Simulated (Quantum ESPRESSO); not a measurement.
Output of a Quantum ESPRESSO run (abridged):

```
     Message from routine setup:
     using ibrav=0 with symmetry is DISCOURAGED, use correct ibrav instead
     G-vector sticks info
     --------------------
     sticks:   dense  smooth     PW     G-vecs:    dense   smooth      PW
     Sum        1345    1069    313                32311    23049    3719

     bravais-lattice index     =            0
     lattice parameter (alat)  =       9.8466  a.u.
     unit-cell volume          =     675.0525 (a.u.)^3
     number of atoms/cell      =           10
     number of atomic types    =            3
     number of electrons       =        54.00
     number of Kohn-Sham states=           29
     kinetic-energy cutoff     =      40.0000  Ry
     charge density cutoff     =     200.0000  Ry
     scf convergence threshold =      1.0E-09
     mixing beta               =       0.3000
     number of iterations used =            8  plain     mixing
     Exchange-correlation= SLA  PW   PSX  PSC
                           (   1   4  10   8   0   0   0)

     crystal axes: (cart. coord. in units of alat)
               a(1) = (   0.000000   0.707107   0.707107 )
               a(2) = (   0.707107   0.000000   0.707107 )
               a(3) = (   0.707107   0.707107   0.000000 )

     reciprocal axes: (cart. coord. in units 2 pi/alat)
               b(1) = ( -0.707107  0.707107  0.707107 )
               b(2) = (  0.707107 -0.707107  0.707107 )
               b(3) = (  0.707107  0.707107 -0.707107 )

     ./li_pbesol_v1.4.uspp.F.UPF
     Pseudo is Ultrasoft, Zval =  3.0
     Using radial grid of  751 points,  5 beta functions with:
     Q(r) pseudized with 10 coefficients,  rinner =    1.150   1.150   1.150

     ./al_pbesol_v1.uspp.F.UPF
     Pseudo is Ultrasoft + core correction, Zval =  3.0
     Using radial grid of  893 points,  3 beta functions with:
     Q(r) pseudized with  8 coefficients,  rinner =    0.900   0.900   0.900
                                                       0.900   0.900

     ./f_pbesol_v1.4.uspp.F.UPF
     Pseudo is Ultrasoft, Zval =  7.0
     Using radial grid of  799 points,  4 beta functions with:
     Q(r) pseudized with  8 coefficients,  rinner =    0.950   0.950   0.950

     atomic species   valence    mass     pseudopotential
     Li                3.00     6.94000     Li( 1.00)
     Al                3.00    26.98150     Al( 1.00)
     F                 7.00    18.99840     F ( 1.00)

     48 Sym. Ops., with inversion, found

   Cartesian axes

     site n.     atom                  positions (alat units)
         1        Li     tau(   1) = (   0.3535534   0.3535534   0.3535534  )
         2        Li     tau(   2) = (   1.0606602   1.0606602   1.0606602  )
         3        Li     tau(   3) = (   0.7071068   0.7071068   0.7071068  )
         4        Al     tau(   4) = (   0.0000000   0.0000000   0.0000000  )
         5        F      tau(   5) = (   0.7071068   0.7071068   0.3419710  )
         6        F      tau(   6) = (   0.7071068   0.7071068   1.0722426  )
         7        F      tau(   7) = (   0.3419710   0.7071068   0.7071068  )
         8        F      tau(   8) = (   1.0722426   0.7071068   0.7071068  )
         9        F      tau(   9) = (   0.7071068   0.3419710   0.7071068  )
        10        F      tau(  10) = (   0.7071068   1.0722426   0.7071068  )

     number of k points=    16
                       cart. coord. in units 2pi/alat
        k(    1) = (   0.0000000   0.0000000   0.0000000), wk =   0.0092593
        k(    2) = (   0.1178511   0.1178511  -0.1178511), wk =   0.0740741
        k(    3) = (   0.2357023   0.2357023  -0.2357023), wk =   0.0740741
   [... 13 lines left out ...]

     Dense  grid:    32311 G-vectors     FFT dimensions: (  45,  45,  45)

     Smooth grid:    23049 G-vectors     FFT dimensions: (  40,  40,  40)

     Initial potential from superposition of free atoms

     starting charge      52.6452, renormalised to      54.0000

     Self-consistent Calculation

     iteration #  1     ecut=    40.00 Ry     beta= 0.30
     Davidson diagonalization with overlap
     ethr =  1.00E-02,  avg # of iterations =  2.0

     Threshold (ethr) on eigenvalues was too large:
     Diagonalizing with lowered threshold

     Davidson diagonalization with overlap
     ethr =  3.51E-04,  avg # of iterations =  2.0

     total energy              =    -342.14785864 Ry
     estimated scf accuracy    <       0.17565527 Ry

     iteration #  2     ecut=    40.00 Ry     beta= 0.30
     Davidson diagonalization with overlap
     ethr =  3.25E-04,  avg # of iterations =  2.0

     total energy              =    -342.14961298 Ry
     estimated scf accuracy    <       0.04412960 Ry

     iteration #  3     ecut=    40.00 Ry     beta= 0.30
     Davidson diagonalization with overlap
     ethr =  8.17E-05,  avg # of iterations =  2.6

     total energy              =    -342.15105678 Ry
     estimated scf accuracy    <       0.00914861 Ry

   [... 6 blocks of this kind left out ...]

     iteration # 10     ecut=    40.00 Ry     beta= 0.30
     Davidson diagonalization with overlap
     ethr =  6.32E-11,  avg # of iterations =  2.8

     total energy              =    -342.15160138 Ry
     estimated scf accuracy    <          5.1E-09 Ry

     iteration # 11     ecut=    40.00 Ry     beta= 0.30
     Davidson diagonalization with overlap
     ethr =  9.39E-12,  avg # of iterations =  2.0

     End of self-consistent calculation

          k = 0.0000 0.0000 0.0000 (  2891 PWs)   bands (ev):

   -41.7164 -41.7144 -38.7773 -20.1791 -19.2013 -19.2013 -19.2013 -18.7604
   -18.7604  -4.2047  -2.8033  -2.8033  -2.8033  -2.1778  -2.1778  -2.1778
    -0.3137  -0.3137   0.1248   0.1248   0.1248   0.3663   0.3663   0.3663
     1.0045   1.0045   1.0045   7.6836  11.6911

          k = 0.1179 0.1179-0.1179 (  2860 PWs)   bands (ev):

   -41.7162 -41.7145 -38.7773 -20.1385 -19.2522 -19.1793 -19.1793 -18.7871
   -18.7871  -4.1017  -2.8180  -2.6570  -2.6570  -2.1066  -2.0657  -2.0657
    -0.4272  -0.4272   0.0025   0.0025   0.1001   0.1754   0.3558   0.3558
     0.9021   0.9021   0.9468   7.9987  11.7973

   [... 14 blocks of this kind left out ...]

     highest occupied, lowest unoccupied level (ev):     1.0045    7.6836

!    total energy              =    -342.15160140 Ry
     estimated scf accuracy    <          3.8E-10 Ry

     The total energy is the sum of the following terms:
     one-electron contribution =    -171.64971402 Ry
     hartree contribution      =     111.31164731 Ry
     xc contribution           =     -70.15284620 Ry
     ewald contribution        =    -211.66068849 Ry

     convergence has been achieved in  11 iterations

     Forces acting on atoms (cartesian axes, Ry/au):

     atom    1 type  1   force =    -0.00000000   -0.00000000    0.00000000
     atom    2 type  1   force =    -0.00000000    0.00000000    0.00000000
     atom    3 type  1   force =     0.00000000   -0.00000000    0.00000000
     atom    4 type  2   force =     0.00000000    0.00000000    0.00000000
     atom    5 type  3   force =     0.00000000    0.00000000    0.00618050
     atom    6 type  3   force =     0.00000000    0.00000000   -0.00618050
     atom    7 type  3   force =     0.00618050    0.00000000    0.00000000
     atom    8 type  3   force =    -0.00618050   -0.00000000    0.00000000
     atom    9 type  3   force =    -0.00000000    0.00618050    0.00000000
     atom   10 type  3   force =     0.00000000   -0.00618050    0.00000000

     Total force =     0.015139     Total SCF correction =     0.000037

          total   stress  (Ry/bohr**3)                   (kbar)     P=       15.39
   0.00010460   0.00000000   0.00000000           15.39        0.00        0.00
   0.00000000   0.00010460   0.00000000            0.00       15.39        0.00
   0.00000000   0.00000000   0.00010460            0.00        0.00       15.39

   JOB DONE.
```

Problem. Write an input that gives this output.

Solution. Other spellings and defaults could give the same log, and not every line can be read from it. The input that was run (DFT, PBEsol, plane waves, GBRV 1.5 ultrasoft (PBESOL) pseudopotentials):

```fortran
&control
 calculation = 'scf'
 prefix = 'pwscf'
 outdir = './out'
 pseudo_dir = './'
 tprnfor = .true.
 tstress = .true.
/
&system
 ibrav = 0
 nat = 10
 ntyp = 3
 ecutwfc = 40
 ecutrho = 200
 occupations = 'fixed'
 nbnd = 29
/
&electrons
 conv_thr = 1.0d-9
 mixing_beta = 0.3
/
ATOMIC_SPECIES
Li     6.9400  li_pbesol_v1.4.uspp.F.UPF
Al    26.9815  al_pbesol_v1.uspp.F.UPF
F     18.9984  f_pbesol_v1.4.uspp.F.UPF
CELL_PARAMETERS angstrom
   0.0000000000     3.6844300000     3.6844300000
   3.6844300000     0.0000000000     3.6844300000
   3.6844300000     3.6844300000     0.0000000000
ATOMIC_POSITIONS crystal
Li    0.2500000000    0.2500000000    0.2500000000
Li    0.7500000000    0.7500000000    0.7500000000
Li    0.5000000000    0.5000000000    0.5000000000
Al    0.0000000000    0.0000000000    0.0000000000
F     0.2418100000    0.2418100000    0.7581900000
F     0.7581900000    0.7581900000    0.2418100000
F     0.7581900000    0.2418100000    0.2418100000
F     0.2418100000    0.7581900000    0.7581900000
F     0.2418100000    0.7581900000    0.2418100000
F     0.7581900000    0.2418100000    0.7581900000
K_POINTS automatic
6 6 6  0 0 0
```

The starting cell comes from a database of computed structures (which also holds hypothetical and non-ambient phases and stackings), without a prior relaxation at this level.
